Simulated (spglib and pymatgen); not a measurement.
# RbCrI₃ in C2

Space group C2 (No. 5); a = 14.0413 Å, b = 8.1264 Å, c = 14.4209 Å, α = 90.00°, β = 96.05°, γ = 90.00°

```csv
atom,site,symmetry,x,y,z
Rb,4c,1,0.1661,0.4859,0.1178
Rb,4c,1,0.1616,0.4530,0.6194
Cr,4c,1,0.4991,0.4662,0.2497
Cr,2b,2,0.5000,0.4327,0.5000
Cr,2a,2,0.0000,0.0038,0.0000
I,4c,1,0.1665,0.9777,0.1642
I,4c,1,0.3326,0.4505,0.3363
I,4c,1,0.0848,0.6966,0.3975
I,4c,1,0.4205,0.2615,0.1062
I,4c,1,0.0764,0.1749,0.3918
I,4c,1,0.0825,0.2409,0.8963
```

Generate every atomic position in the conventional cell.

40 atoms, in fractional coordinates:

```csv
atom,x,y,z
Rb,0.1661,0.4859,0.1178
Rb,0.3339,0.9859,0.8822
Rb,0.6661,0.9859,0.1178
Rb,0.8339,0.4859,0.8822
Rb,0.1616,0.4530,0.6194
Rb,0.3384,0.9530,0.3806
Rb,0.6616,0.9530,0.6194
Rb,0.8384,0.4530,0.3806
Cr,0.0009,0.9662,0.7503
Cr,0.4991,0.4662,0.2497
Cr,0.5009,0.4662,0.7503
Cr,0.9991,0.9662,0.2497
Cr,0.0000,0.9327,0.5000
Cr,0.5000,0.4327,0.5000
Cr,0.0000,0.0038,0.0000
Cr,0.5000,0.5038,0.0000
I,0.1665,0.9777,0.1642
I,0.3335,0.4777,0.8358
I,0.6665,0.4777,0.1642
I,0.8335,0.9777,0.8358
I,0.1674,0.9505,0.6637
I,0.3326,0.4505,0.3363
I,0.6674,0.4505,0.6637
I,0.8326,0.9505,0.3363
I,0.0848,0.6966,0.3975
I,0.4152,0.1966,0.6025
I,0.5848,0.1966,0.3975
I,0.9152,0.6966,0.6025
I,0.0795,0.7615,0.8938
I,0.4205,0.2615,0.1062
I,0.5795,0.2615,0.8938
I,0.9205,0.7615,0.1062
I,0.0764,0.1749,0.3918
I,0.4236,0.6749,0.6082
I,0.5764,0.6749,0.3918
I,0.9236,0.1749,0.6082
I,0.0825,0.2409,0.8963
I,0.4175,0.7409,0.1037
I,0.5825,0.7409,0.8963
I,0.9175,0.2409,0.1037
```

The structure is the DFT-relaxed one (GGA, GGA+U or r2SCAN) of Materials Project entry mp-27442. (spglib and pymatgen; tolerance 0.01 Å.)
